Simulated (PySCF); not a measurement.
Gas-phase reaction: 2 AgF ⇌ 2 Ag + F2

Energies from PySCF, thermal terms from the rigid-rotor harmonic-oscillator model, ideal gas at 1 bar. † marks an energy on the PBE0/def2-TZVP geometry and frequencies. MP2 and CCSD(T) freeze the core. Open shells (unrestricted): Ag (multiplicity 2); the rest are closed-shell singlets. Ag: scalar-relativistic def2 core potential, no spin-orbit coupling. MP2 isn't extrapolated to the basis-set limit. CCSD(T) isn't extrapolated to the basis-set limit. Warning, large T1 diagnostic: AgF (CCSD(T)/def2-TZVPP†).

```tsv
level	ΔH°(298 K), kJ
CCSD(T)/def2-TZVPP†	[?]
MP2/def2-SVP†	[?]
PBE/def2-TZVP†	466
PBE0/def2-SVP†	457
r2SCAN/def2-TZVP†	490
LDA/def2-TZVP†	[?]
```

Problem. Fill in the missing entries.

Solution. 
- CCSD(T)/def2-TZVPP†, ΔH°(298 K), kJ: 484
- MP2/def2-SVP†, ΔH°(298 K), kJ: 481
- LDA/def2-TZVP†, ΔH°(298 K), kJ: 496
